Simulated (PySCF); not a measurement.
Calculation: PBE-D3(BJ)/def2-TZVP // PBE0-D3(BJ)/def2-SVP (PySCF). All species are isolated molecules in the gas phase. One relaxed conformer stands for a flexible species; it need not be the lowest. Excitations are Tamm–Dancoff values on a coarser integration grid. The basis has no diffuse functions, so Rydberg states are missing or too high.

Reference species (SMILES): `[Br][Ge]([O]C)([Br])[Br]` (C–O–Ge–Br torsion 60°) (neutral, multiplicity 1).

The HOMO–LUMO gap comes out as 4.03 eV and the S1–T1 gap (TDA) comes out as 0.21 eV.

Changed species: `C[O][Ge]([Br])([Br])[O]C` (C–O–Ge–Br torsion -179°, Br–Ge–O–C torsion 63°) (2 of 4 Br replaced by OCH3; the reference has 1 of 4 Br replaced by OCH3).

Question: What does the change do to the HOMO–LUMO gap and S1–T1 gap (TDA)?

Answer: the HOMO–LUMO gap increases by 0.48 eV, to 4.51 eV; the S1–T1 gap (TDA) rises by 0.02 eV, to 0.23 eV.
